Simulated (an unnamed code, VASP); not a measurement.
# AlN in two plane-wave programs, part 2 of 2

Wanted: the spread between two codes on one cell, functional and k mesh.

VASP 6.6.1 and the unnamed code.

So far: Set-up; VASP: G0W0 gap, PBE.

The database entry behind the starting cell differs from later determinations by our own check (inner coordinate u about 0.002 short), so it need not match the best structure at ambient conditions.

## 3. The unnamed code: G0W0 gap, PBE

Level of this step: the unnamed code beside VASP: G0W0 on Kohn-Sham DFT, plane waves, PBE, G0W0 (unnamed code).

The unnamed code runs on its default PAW (the set named soft_2) files.

The same cell, functional and mesh now go to the unnamed code, which takes its cutoff from its data sets.

input.yaml

```yaml
crystal:
  lattice:
    - [3.0815534056, 0.0, 0.0]
    - [-1.5407767028, 2.6687035324, 0.0]
    - [0.0, 0.0, 4.9306834286]
  atoms:
    - { symbol: Al, position: [0.6666666667, 0.3333333333, 0.4990015937] }
    - { symbol: Al, position: [0.3333333333, 0.6666666667, 0.9990015937] }
    - { symbol: "N", position: [0.6666666667, 0.3333333333, 0.8809984063] }
    - { symbol: "N", position: [0.3333333333, 0.6666666667, 0.3809984063] }
hamiltonian:
  xc: pbe
  pseudopotentials: { kind: paw }
kpoints:
  mp_grid: { grid: [6, 6, 4] }
scf:
  occupations: { method: fixed }
gw:
  n_empty_bands: 168
  ecut_chi: 150.0
  qp_bands: [v2, c2]
  qp_kpoints: band_edges
  screening: { model: contour_deformation }
```

Launch:

```console
$ dft run input.yaml --threads 4 --pin off --max-ram 9216MiB --backend cpu --events-out ev --progress --plain --runs-dir out
```

Numbers of over 12 decimals in the logs are rounded to 6 here.

What it wrote:

```text
Engine: dft, aarch64-unknown-linux-gnu
Pseudopotentials: kind: paw
Pseudopotential: Al, paw, valence charge 3, recommended cutoff 420 eV (normal), Al.paw
Pseudopotential: N, paw, valence charge 5, recommended cutoff 420 eV (normal), N.paw
Functional definition: PBE
  parameter kappa = 0.804
  parameter beta = 0.066725
  exchange = pbe_x(kappa = kappa, mu = beta*pi^2/3)
  correlation = pbe_c(beta = beta)
Crystal: 4 atoms, lattice volume = 40.549 Å³
Basis set: ecut = 420 eV, 785 PW (Γ)
Bands: 12, of which v1, the nominal top of the filled ones, is band 8 counted from 1 (7 counted from 0)
Symmetry: 12 space group operations
Space group: P63mc (ITA 186), of the structure as read, at distance tolerance 3.4e-5 Å
k-points: 21 of 144 (time reversal used)
Non-local potential: Al, projectors of the file, l = 0: 2, l = 1: 2, l = 2: 1
Non-local potential: N, projectors of the file, l = 0: 2, l = 1: 2, l = 2: 1
PAW form: soft (Blöchl's): semilocal exchange-correlation on the pseudo side does not see the compensation charge
PAW one-centre angular grid: Al, 110 points (default); XC on 64 Gauss nodes
PAW one-centre angular grid: N, 110 points (default); XC on 64 Gauss nodes
Initial density: superposition of atomic densities (neutral atoms: chi_scale 0, normalization atom), corrected by the library's trained network
Initial wavefunctions: pseudopotential atomic-orbital guess
Functional: x = pbe(κ = 0.804, μ = 0.219515), c = pbe(β = 0.066725)
SCF iter   1: F=—  HF=-1848.443005 eV  |F-HF|=—  |Δ(HF+E_count)|=         —  Δρ=8.72e-4  dr2=1.66e-4  ethr=1.77e-3  ⟨swp⟩=4.8  Hψ=1383  notcnv=0  defer=36
preconditioner: auto → none  [insulator: Δε(μ)=4.448 eV  Ē_g=13.361 eV  n_scr=2 (ndim 8)  ℏωp=23.3 eV  f_vac=0.000  ε∞_Penn≈4.0]
SCF iter   2: F=—  HF=-1848.443332 eV  |F-HF|=—  |Δ(HF+E_count)|=   3.27e-4  Δρ=4.42e-4  dr2=2.45e-5  ethr=1.04e-6  ⟨swp⟩=2.2  Hψ=629  notcnv=0  defer=42
SCF iter   3: F=—  HF=-1848.443394 eV  |F-HF|=—  |Δ(HF+E_count)|=   6.16e-5  Δρ=1.95e-4  dr2=5.63e-6  ethr=1.53e-7  ⟨swp⟩=2.1  Hψ=388  notcnv=0  defer=14
iter 4 did not close the SCF: its close was put off for the readings that it lacked (scf_convergence_deferred on its scf_iter line)
SCF iter   4: F=-1848.443411 eV  HF=-1848.443411 eV  |F-HF|=3.38e-8  |Δ(HF+E_count)|=   1.74e-5  Δρ=1.68e-5  dr2=5.62e-8  ethr=3.52e-8  ⟨swp⟩=2.0  Hψ=418  notcnv=0  defer=36
iter 5 did not close the SCF: its close was put off for the readings that it lacked (scf_convergence_deferred on its scf_iter line)
SCF iter   5: F=-1848.443411 eV  HF=-1848.443411 eV  |F-HF|=3.56e-9  |Δ(HF+E_count)|=   4.68e-8  Δρ=3.52e-6  dr2=2.08e-9  ethr=3.52e-10  ⟨swp⟩=2.7  Hψ=449  notcnv=0  defer=38
SCF iter   6: F=-1848.443411 eV  HF=-1848.443411 eV  |F-HF|=2.96e-11  |Δ(HF+E_count)|=   3.96e-9  Δρ=2.81e-7  dr2=1.38e-11  ethr=1.30e-11  ⟨swp⟩=3.8  Hψ=1327  notcnv=0
SCF 1 converged in 6 iterations: F = -1848.443411 eV  dr2 = 1.38e-11
  greatest PAW one-centre occupation: 0.790 electrons in one spin orbital (limit 2), on the N atom at site 3 (counted from 0), in its partial waves of l = 0
NSCF: frozen V_eff on 21 k-points
G₀W₀ screening: q 1/21
G₀W₀ screening: q 2/21 (q-point 17)
G₀W₀ screening: q 3/21 (q-point 5)
G₀W₀ screening: q 4/21 (q-point 8)
G₀W₀ screening: q 5/21 (q-point 14)
G₀W₀ screening: q 6/21 (q-point 16)
G₀W₀ screening: q 7/21 (q-point 18)
G₀W₀ screening: q 8/21 (q-point 4)
G₀W₀ screening: q 9/21 (q-point 6)
G₀W₀ screening: q 10/21 (q-point 7)
G₀W₀ screening: q 11/21 (q-point 9)
G₀W₀ screening: q 12/21 (q-point 11)
G₀W₀ screening: q 13/21
G₀W₀ screening: q 14/21 (q-point 15)
G₀W₀ screening: q 15/21 (q-point 20)
G₀W₀ screening: q 16/21 (q-point 10)
G₀W₀ screening: q 17/21 (q-point 12)
G₀W₀ screening: q 18/21 (q-point 2)
G₀W₀ screening: q 19/21
G₀W₀ screening: q 20/21 (q-point 21)
G₀W₀ screening: q 21/21 (q-point 3)
G₀W₀ self-energy: k 1/15
G₀W₀ self-energy: k 2/15
G₀W₀ self-energy: k 3/15
G₀W₀ self-energy: k 4/15
G₀W₀ self-energy: k 5/15
G₀W₀ self-energy: k 6/15
G₀W₀ self-energy: k 7/15
G₀W₀ self-energy: k 8/15
G₀W₀ self-energy: k 9/15
G₀W₀ self-energy: k 10/15
G₀W₀ self-energy: k 11/15
G₀W₀ self-energy: k 12/15
G₀W₀ self-energy: k 13/15
G₀W₀ self-energy: k 14/15
G₀W₀ self-energy: k 15/15
SCF converged after 6 iterations
Free energy (F): -1848.443411 eV
Harris-Foulkes:  -1848.443411 eV  (|F-HF|=2.96e-11)
Internal energy: -1848.443411 eV  (E = F + TS)
E sigma→0 (E₀):  -1848.443411 eV
Fermi energy:    7.480232 eV
--- Per-component energies (eV) ---
  E_band       = 34.640859
  E_kinetic    = 321.707890
  E_local      = -442.690438  (includes V_loc(G=0)·N_el)
  E_nonlocal   = 111.422842
  E_hartree    = 154.094381
  E_xc         = -204.519549
  E_vxc        = -217.020846  (∫ρ·V_xc dr)
  E_paw        = -1190.751766  (= ΣΔE_a)
  E_vpaw       = -46.967586  (= ΣTr[D̂ρ^β])
  E_aug_tail   = 0.000195  (compensation charges beyond the density's cutoff)
  E_ewald      = -597.706966
  E_smearing   = -0.000000  (= −TS)
  E_closure    = 0.000000  (closes the sum)
  Σ components = -1848.443411   (vs F -1848.443411, Δ=0.00e0)
--- Band table (eV; the first three rows and the last of 21) ---
  k-point 0: bands = [... 4 lower, 6.5919, 7.2479, 7.2479, 7.4802, 11.9325, 14.3908, 18.3314, 18.8393]
  k-point 1: bands = [... 4 lower, 6.6833, 6.6833, 7.1468, 7.1468, 12.8851, 14.5127, 17.9927, 18.8033]
  k-point 2: bands = [... 4 lower, 6.9097, 6.9097, 6.9097, 6.9097, 14.1932, 14.1932, 18.0539, 18.0539]
  k-point 20: bands = [... 4 lower, 3.5104, 3.5104, 6.6794, 6.6794, 14.9933, 14.9933, 15.4809, 15.4809]
--- G₀W₀: contour deformation, 6 samples at zero and on the imaginary axis and 2 off it, 144 q-points, 168 empty bands' worth ---
  eigenvalues of the whole cell's RPA ε∞ on this k-mesh (on a slab, of 1 + 4πα/V) = 4.1612, 4.1612, 4.3386; static W/v taken at q = 0 is 0.237426
  bands read: the sum over 176 bands ends inside a degenerate multiplet in 1 slot, whose members it reads at an even weight; the widest, k=0: bands 176 to 177 (counted from 1) at 1/2 each
  gw.qp_kpoints: band_edges: 15 of 21 stored k-points solved, in 1 pass; an edge of the gap read off the rows below is read off those points alone
    valence top: of the k-points left out ik 13 came nearest to being solved in a further pass, in band 8 (counted from 1, as in the quasiparticle table): it holds the edge there only if its correction is more favourable than any solved in that band by at least 0.557 eV; those differ by 0.248 eV
    conduction bottom: of the k-points left out ik 16 came nearest to being solved in a further pass, in band 9 (counted from 1, as in the quasiparticle table): it holds the edge there only if its correction is more favourable than any solved in that band by at least 1.153 eV; those differ by 0.429 eV
    ik  band        ε_KS         Σx   Σc(E_QP)       V_xc       Z   E_QP_lin       E_QP  E_QP is
     0     7      7.2479   -21.8767     3.1263   -17.7699  0.7844     6.2588     6.2673  root
     0     8      7.4802   -21.8917     3.0506   -17.8969  0.7845     6.5283     6.5361  root
     0     9     11.9325    -9.8023    -3.9966   -14.5501  0.8182    12.6872    12.6836  root
     0    10     14.3908    -7.9973    -4.4848   -13.3327  0.8248    15.2468    15.2414  root
     1     7      7.1468   -21.8814     3.1588   -17.7287  0.7839     6.1440     6.1530  root
     1     8      7.1468   -21.8814     3.1588   -17.7287  0.7839     6.1440     6.1530  root
     1     9     12.8851   -10.1093    -4.0867   -15.0054  0.8120    13.6991    13.6946  root
     1    10     14.5127    -8.2723    -4.5205   -13.6608  0.8206    15.3865    15.3806  root
     2     7      6.9097   -21.8825     3.2277   -17.6319  0.7828     5.8771     5.8868  root
     2     8      6.9097   -21.8825     3.2277   -17.6319  0.7828     5.8771     5.8868  root
     2     9     14.1932    -9.3597    -4.4588   -14.7086  0.8098    15.0896    15.0833  root
     2    10     14.1932    -9.3597    -4.4588   -14.7086  0.8098    15.0896    15.0833  root
     3     7      7.1720   -21.9581     3.1565   -17.8129  0.7839     6.1745     6.1833  root
     3     8      7.3057   -21.8641     3.0980   -17.7999  0.7838     6.3313     6.3396  root
     3     9     13.1951   -10.0712    -4.1465   -15.0476  0.8104    14.0300    14.0251  root
     3    10     15.4370    -7.9052    -4.6518   -13.4555  0.8186    16.3423    16.3356  root
     4     7      6.9216   -21.6579     3.1776   -17.4610  0.7830     5.8926     5.9024  root
     4     8      7.0110   -21.8871     3.1927   -17.6841  0.7833     5.9913     6.0007  root
     4     9     13.6159    -9.5454    -4.2623   -14.6393  0.8100    14.4526    14.4473  root
     4    10     15.4590    -8.2335    -4.7182   -13.8579  0.8103    16.3727    16.3653  root
     6     7      6.5930   -21.3836     3.2050   -17.1323  0.7820     5.5360     5.5467  root
     6     8      6.9134   -21.9382     3.2217   -17.6956  0.7829     5.8827     5.8924  root
     6     9     13.8563    -7.1564    -4.3575   -12.2235  0.8223    14.5698    14.5659  root
     6    10     14.2638    -6.2739    -4.4449   -11.3796  0.8208    14.9281    14.9246  root
[...]
18     7      5.0505   -20.8882     3.5738   -16.1226  0.7728     3.8411     3.8588  root
    18     8      5.0505   -20.8882     3.5738   -16.1226  0.7728     3.8411     3.8588  root
    18     9     12.5519    -4.9357    -4.1714    -9.5682  0.8357    13.0145    13.0130  root
    18    10     15.9477    -7.7464    -4.8851   -13.5241  0.7958    16.8490    16.8404  root
    20     7      6.6794   -21.8747     3.2577   -17.5768  0.7815     5.6286     5.6391  root
    20     8      6.6794   -21.8747     3.2577   -17.5768  0.7815     5.6286     5.6391  root
    20     9     14.9933    -6.9163    -4.6338   -12.3020  0.8077    15.7505    15.7452  root
    20    10     14.9933    -6.9163    -4.6338   -12.3020  0.8077    15.7505    15.7452  root
```

Wall time 53 s (4 threads of Arm Neoverse V1, shared host); peak memory 0.6 GiB; 3.3 min of CPU time.

## 4. Side by side

Known differences besides the potentials themselves: the two programs' PAW sets differ in cores and partial waves; the cutoff is 420 eV in the unnamed code and 450 eV in VASP; VASP leaves aspherical gradient terms in its spheres out (LASPH is not set), the unnamed code keeps them; the unnamed code integrates over frequency by contour deformation, VASP on a grid of NOMEGA points. Total energies have different zeros and are not compared.

The two programs side by side:

```csv
quantity,unnamed code,VASP,difference
G0W0 gap on the mesh (eV),6.16,6.08,+0.08
PBE gap under it (eV),4.45,4.45,0.00
```

## 5. Results

```json
{
 "difference in G0W0 gap on the mesh (G0W0 gap, PBE)": "0.082 eV"
}
```

**Reading.** The difference in G0W0 gap on the mesh is 0.082 eV (G0W0 gap, PBE), within the 0.15 eV picked in this series as the mark of a large difference. How closely two codes agree says nothing of how well the functional describes the real material.

[Lines on the potential files, build, host, timing and source positions are cut from VASP's logs without a mark.]

[Logs are printed without paths, hosts, clocks, repeated set-up lines and the standing remarks that a program may print on its own settings, such as how far it seeks lower states.]

[Hosts, paths, dates, database ids (printed as entryN), source tags and the programs' standing remarks are cut or masked in the printed files.]
